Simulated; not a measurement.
Slip on {100} along <100> across rock salt crystals

Computed with PBE (plane waves to 420 eV, PAW).

Tilted periodic cells with one fault, atoms relaxed along the normal alone, height of the stack held; peaks read from 12 or 18 points a line.

No spin-orbit coupling.

```csv
material,highest fault energy (J/m²)
"BaO (rock salt), cut in the gap of 2.79 Å",___
"MgS (rock salt), cut in the gap of 2.62 Å",___
"ZrN (rock salt), cut in the gap of 2.30 Å",4.47
"CaS (rock salt), cut in the gap of 2.86 Å",1.53
```

Question: What belongs in the gaps?

Answer: 
- BaO (rock salt), cut in the gap of 2.79 Å, highest fault energy (J/m²): 1.21
- MgS (rock salt), cut in the gap of 2.62 Å, highest fault energy (J/m²): 1.64
